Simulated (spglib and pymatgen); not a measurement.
Simulated powder pattern, Co Kα, λ = 1.79026 Å (kinematic, ideal powder, no thermal factors, no anomalous dispersion; the 14 strongest lines at most, above 1 %, up to 2θ = 90°):

```tsv
2θ (°)	I/Imax (%)
6.31	66
12.63	45
25.42	68
32.20	87
32.84	30
34.72	20
37.65	78
41.46	31
45.98	26
56.65	100
57.41	67
63.78	31
83.45	14
84.94	32
```

Task: Which structure gives this pattern?
A. Pb4SeS3, R-3m, hexagonal axes (No. 166), a = b = 4.2607 Å, c = 41.7501 Å, α = β = 90.00°, γ = 120.00°
B. MoSeS, P3m1 (No. 156), a = b = 3.2498 Å, c = 22.1820 Å, α = β = 90.00°, γ = 120.00°
C. TlGaSe2, C2/c (No. 15), a = 10.8540 Å, b = 10.8505 Å, c = 15.8241 Å, α = γ = 90.00°, β = 100.11°
D. Ga2SeS, P-3m1 (No. 164), a = b = 3.7272 Å, c = 16.2735 Å, α = β = 90.00°, γ = 120.00°

Result: D, Ga2SeS, P-3m1 (No. 164), a = b = 3.7272 Å, c = 16.2735 Å, α = β = 90.00°, γ = 120.00°

Other candidates: Pb4SeS3, DFT-relaxed, Materials Project mp-1219960; MoSeS, DFT-relaxed, Materials Project mp-1023953; TlGaSe2, DFT-relaxed, Materials Project mp-17254.

Structure: Materials Project mp-1224822, relaxed with DFT. Worked out with spglib and pymatgen to 0.01 Å.
